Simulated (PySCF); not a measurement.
Gas-phase reaction: Si + SiO₂ → Si₂O₂

Energies from PySCF (xtb for GFN2), thermal terms from the rigid-rotor harmonic-oscillator model, ideal gas at 1 bar. † marks an energy on the PBE0/def2-TZVP geometry and frequencies; other levels use their own. MP2 and CCSD(T) freeze the core. 6-31G* has spherical d functions here. Open shells (unrestricted): Si (multiplicity 3); the rest are closed-shell singlets. GFN2 has no spin-polarisation term. Spin-orbit splitting is ignored; it lowers the true energy and changes the entropy of Si. B3LYP is the form with VWN-RPA correlation. Si₂O₂: computed as isolated molecules; such fragments, hydroxides, amides, oligomers or adducts are transient or little studied in the gas. MP2 isn't extrapolated to the basis-set limit. CCSD(T) isn't extrapolated to the basis-set limit. Warning, large T1 diagnostic: SiO₂ (CCSD(T)/def2-TZVPP†).

```json
[
 {"level": "B3LYP/6-31G*", "ΔH°(298 K), kJ": "-572"},
 {"level": "B3LYP/def2-TZVP†", "ΔH°(298 K), kJ": "-570"},
 {"level": "CCSD(T)/def2-TZVPP†", "ΔH°(298 K), kJ": "?"},
 {"level": "GFN2-xTB", "ΔH°(298 K), kJ": "?"},
 {"level": "MP2/def2-TZVPP†", "ΔH°(298 K), kJ": "-562"},
 {"level": "PBE0/def2-QZVP†", "ΔH°(298 K), kJ": "?"},
 {"level": "PBE0/def2-SVP†", "ΔH°(298 K), kJ": "-577"},
 {"level": "PBE0/def2-TZVP", "ΔH°(298 K), kJ": "-586"},
 {"level": "ωB97M-V/def2-TZVP†", "ΔH°(298 K), kJ": "?"},
 {"level": "ωB97X-V/def2-TZVP†", "ΔH°(298 K), kJ": "-611"}
]
```

**Question.** Complete the blanks.

**Answer.** 
- CCSD(T)/def2-TZVPP†, ΔH°(298 K), kJ: -576
- GFN2-xTB, ΔH°(298 K), kJ: -309
- PBE0/def2-QZVP†, ΔH°(298 K), kJ: -588
- ωB97M-V/def2-TZVP†, ΔH°(298 K), kJ: -625
